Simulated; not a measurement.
## What a tighter setting buys: kpoints.mp_grid.grid, PtS (P4_2/m, 16 atoms in the cell)

Cell: a = 6.4520 Å, b = 6.4520 Å, c = 6.6185 Å, α = 90.00°, β = 90.00°, γ = 90.00°.

Level of theory: r2SCAN, default PAW files made with PBE (plane waves).

Base settings: basis.ecutwfc = 500 eV; kpoints.mp_grid.grid = 3 3 3; hamiltonian.xc = r2scan; hamiltonian.pseudopotentials = {kind: paw} (the program's default PAW files); scf.occupations.method = gaussian; scf.occupations.width = 0.1 eV.

Misses are taken against the tightest run, 8 8 8, which need not be fully converged itself. The energy is the free energy per atom.

The count of work is k-points × plane waves × bands × iterations; it is no time, and leaves out set-up, grids and terms that scale otherwise. Core times come from one kind of shared machine and are given to one figure; runs under 30 s give none.

The starting cell comes from a database of computed structures (which also holds hypothetical and non-ambient phases and stackings), without a prior relaxation at this level. The program's pressure includes its estimate of the finite-basis (Pulay) stress.

The runs (kpoints.mp_grid.grid): 1 1 1 | 2 2 2 | 3 3 3 | 4 4 4 | 5 5 5 | 6 6 6 | 7 7 7 | 8 8 8.

**Question.** Which is the coarsest setting among those run that, with all tighter ones, holds the energy within 20 meV/atom of the reference, and what does it save?

**Answer.** 2 2 2, off by 12 meV/atom; it needs 0.067 of the reference's count of work.

**Question.** Which is the coarsest setting among those run that, with all tighter ones, holds the energy within 10 meV/atom of the reference, and what does it save?

**Answer.** 3 3 3, off by 0.16 meV/atom; it needs 0.067 of the reference's count of work.

**Question.** What does the step from 1 1 1 to 2 2 2 buy?

**Answer.** It takes the miss in the energy from 150 to 12 meV/atom, for 5.3 times the count of work.

| kpoints.mp_grid.grid | energy less reference (meV/atom) | pressure less reference (GPa) | largest difference in the force on any atom (eV/Å) | count of work / reference | core time / reference (rough) |
|---|---|---|---|---|---|
| 1 1 1 | 154.51 | 2.22 | 0.533 | 0.013 | – |
| 2 2 2 | 11.89 | 0.44 | 0.055 | 0.067 | – |
| 3 3 3 | -0.16 | 0.04 | 0.005 | 0.067 | – |
| 4 4 4 | 0.07 | 0.00 | 0.000 | 0.20 | 0.2 |
| 5 5 5 | 0.02 | 0.00 | 0.000 | 0.23 | 0.2 |
| 6 6 6 | 0.01 | 0.00 | 0.000 | 0.49 | 0.5 |
| 7 7 7 | 0.00 | 0.00 | 0.000 | 0.58 | 0.6 |
| 8 8 8 | 0.00 | 0.00 | 0.000 | 1.0 | 1 |

Keys are those of the program.
